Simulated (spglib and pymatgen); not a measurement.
# MgWF₆: a form to analyse

Given:

```yaml
crystal:
  lattice:
    - [2.56967, 1.48360, 4.65800]
    - [-2.56967, 1.48360, 4.65800]
    - [0.00000, -2.96720, 4.65800]
  atoms:
    - { symbol: Mg, position: [0.50000, 0.50000, 0.50000] }
    - { symbol: W, position: [0.00000, 0.00000, 0.00000] }
    - { symbol: F, position: [0.36509, 0.75461, 0.13462] }
    - { symbol: F, position: [0.63491, 0.24539, 0.86538] }
    - { symbol: F, position: [0.75461, 0.13462, 0.36509] }
    - { symbol: F, position: [0.24539, 0.86538, 0.63491] }
    - { symbol: F, position: [0.13462, 0.36509, 0.75461] }
    - { symbol: F, position: [0.86538, 0.63491, 0.24539] }
```

Find the space group, the conventional cell and the occupied Wyckoff positions.

Trigonal, point group -3, Pearson symbol hR8; the primitive cell holds 8 atoms. Sites, in one of the equivalent choices of origin:

Space group R-3, hexagonal axes (No. 148); a = 5.139 Å, b = 5.139 Å, c = 13.974 Å, α = 90.00°, β = 90.00°, γ = 120.00°

```json
[
 {"atom": "Mg", "site": "3b", "symmetry": "-3.", "x": "0.0000", "y": "0.0000", "z": "0.5000"},
 {"atom": "W", "site": "3a", "symmetry": "-3.", "x": "0.0000", "y": "0.0000", "z": "0.0000"},
 {"atom": "F", "site": "18f", "symmetry": "1", "x": "0.3863", "y": "0.0032", "z": "0.2486"}
]
```

Structure: Materials Project mp-1407403, relaxed with DFT. Worked out with spglib and pymatgen to 0.01 Å.
